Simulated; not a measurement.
Planning a run of the program on ZnSe (Stilleite). The input:

```yaml
crystal:
  lattice:
    - [0.0, 2.8338, 2.8338]
    - [2.8338, 0.0, 2.8338]
    - [2.8338, 2.8338, 0.0]
  atoms:
    - { symbol: Zn, position: [0.0, 0.0, 0.0] }
    - { symbol: Se, position: [0.25, 0.25, 0.25] }
kpoints:
  mp_grid: { grid: [6, 6, 6] }
hamiltonian:
  xc: pbe
scf:
  occupations: { method: fixed }
gw:
  n_empty_bands: 135
  ecut_chi: 150
  qp_bands: [v1, c1]
  screening: { model: contour_deformation }
  bse:
    transition_bands: [v3, c2]
    qp_source: gw
    spin: both
    broadening: 0.15
    e_max: 6
    de: 0.05
    n_excitons: 12
```

```sh
dft run input.yaml --threads 3 --pin off --max-ram 92160MiB --backend cuda --events-out ev --progress --plain --runs-dir out --devices 1 --max-vram 13GiB  # rebuilt from the run's record
```

Estimate wall time and host memory on 1 × NVIDIA H100 80GB HBM3 (shared by 6 runs) with 3 threads of AMD EPYC 7R13 (Zen 3), shared host.

It took 19 s; on shared hardware allow 9.4 s to 38 s. Peak host memory was 1.4 GiB. The sizes that set the cost: 893 plane waves a state, 16 irreducible k points, 149 bands summed, 181 plane waves in the screening, 1338 rows in the electron-hole matrix and 6 SCF cycles.

The kernel grows as the square of the matrix size, and full diagonalisation as its cube.

[Paths, hosts, dates, memory and timing lines, banners, echoed tables and standing remarks are left out of the program output.]

[Logs are printed without paths, hosts, clocks, repeated set-up lines and the standing remarks that a program may print on its own settings, such as how far it seeks lower states.]

[Runs of the session that timed out or met a known fault of the program may be left out.]

[Cells called generated may have been cut or substituted from an entry of the Crystallography Open Database or the Materials Project.]

[Hosts, paths, dates, database ids (printed as entryN), source tags and the programs' standing remarks are cut or masked in the printed files.]
